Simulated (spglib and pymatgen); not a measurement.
Space group P6₃/mmc (No. 194); a = 8.7876 Å, b = 8.7876 Å, c = 9.5271 Å, α = 90.00°, β = 90.00°, γ = 120.00°

| atom | site | symmetry | x | y | z |
|---|---|---|---|---|---|
| Tb | 6h | mm2 | 0.1927 | 0.3854 | 0.2500 |
| Al | 4f | 3m. | 0.3333 | 0.6667 | 0.0106 |
| Al | 12k | .m. | 0.3264 | 0.1632 | 0.0753 |
| Al | 6h | mm2 | 0.5615 | 0.1229 | 0.2500 |
| Al | 2b | -6m2 | 0.0000 | 0.0000 | 0.2500 |
| Os | 6g | .2/m. | 0.5000 | 0.5000 | 0.5000 |
| Os | 2a | -3m. | 0.0000 | 0.0000 | 0.0000 |

Do the factor-group analysis of the Γ-point phonons.

Point group 6/mmm, 38 atoms in the primitive cell, 114 modes. Γ = 5A1g + 3A2g + 6B1g + B2g + 6E1g + 9E2g + 2A1u + 9A2u + 4B1u + 8B2u + 13E1u + 10E2u. Acoustic: A2u + E1u. IR active: 8A2u + 12E1u. Raman active: 5A1g + 6E1g + 9E2g. Silent: 3A2g + 6B1g + B2g + 2A1u + 4B1u + 8B2u + 10E2u. (Labels as in phonopy's character tables, standard setting.)

The structure is the DFT-relaxed one (GGA, GGA+U or r2SCAN) of Materials Project entry mp-1208548. (spglib and pymatgen; tolerance 0.01 Å.)
